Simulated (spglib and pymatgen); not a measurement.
# LiNiO2 in R-3m

Space group R-3m, hexagonal axes (No. 166); a = b = 2.8573 Å, c = 14.0616 Å, α = β = 90.00°, γ = 120.00°

```json
[
 {"atom": "Li", "site": "3a", "symmetry": "-3m", "x": "0.0000", "y": "0.0000", "z": "0.0000"},
 {"atom": "Ni", "site": "3b", "symmetry": "-3m", "x": "0.0000", "y": "0.0000", "z": "0.5000"},
 {"atom": "O", "site": "6c", "symmetry": "3m", "x": "0.0000", "y": "0.0000", "z": "0.2410"}
]
```

Describe the stacking of atomic layers parallel to (001) and the surface mesh of an ideal cut.

Surface mesh 2.857 Å × 2.857 Å, angle 120.0°, area 7.07 Å². The stacking repeats (up to a lateral shift) every 4.687 Å. Layers (atoms within 0.1 Å grouped), per mesh:

```csv
layer,height (Å),atoms,gap to next (Å)
1,0.00,Li,1.30
2,1.30,O,1.05
3,2.34,Ni,1.05
4,3.39,O,1.30
```

Structure: Materials Project mp-25411, relaxed with DFT. Analysis: spglib and pymatgen, 0.01 Å.
